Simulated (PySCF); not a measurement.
Isomers of C3H4O2. All species are isolated molecules in the gas phase. One relaxed conformer stands for each flexible species; it need not be the lowest. Strings in code marks are SMILES. Quantity: electronic energy of isomers of C3H4O2 relative to `C=CC(=O)O` (C–C–C–O torsion 180°, O–C–O–H torsion 0°). Level 1: PBE-D3(BJ)/def2-TZVP // B3LYP-D3(BJ)/def2-TZVP (PySCF). Level 2: B3LYP-D3(BJ)/def2-TZVP (PySCF). B3LYP has the VWN-RPA correlation part, as in Gaussian.

```tsv
case	level 1 (kcal/mol)	level 2 (kcal/mol)
`O=C/C=C\O` (O–C–C–C torsion 0°, C–C–O–H torsion 0°)	5.5	8.0
`O=C/C=C/O` (O–C–C–C torsion 0°, C–C–O–H torsion 0°)	15.8	16.9
`O=C=CCO` (C–C–C–O torsion -114°, C–C–O–H torsion 55°)	22.0	23.6
`O=C[C@@H]1CO1` (O–C–C–O torsion 155°)	35.0	38.6
`O/C=C1/CO1` (H–O–C–C torsion 0°)	52.1	57.2
`O/C=C1\CO1` (H–O–C–C torsion 180°)	55.0	60.0
`OC#CCO` (C–C–O–H torsion 48°)	58.5	withheld
```

Task: Fit level 2 = a + b·x to the 6 complete rows by least squares, with x = level 1 in kcal/mol. Give a, b and the rms residual, and predict the withheld value.

Result: Means of the 6 rows: x̄ = 30.9, ȳ = 34.05 kcal/mol. Σ(x − x̄)² = 1999.4 and Σ(x − x̄)(y − ȳ) = 2148.5, so b = 1.075 and a = ȳ − b·x̄ = 0.83 kcal/mol. The rms residual is 0.75 kcal/mol. At x = 58.5 the line gives 63.7 kcal/mol, outside the range of the fitted rows. The run for `OC#CCO` (C–C–O–H torsion 48°) gave 59.0 kcal/mol, so the line is off by 4.7 kcal/mol, more than twice the rms residual.

Codes: PySCF.
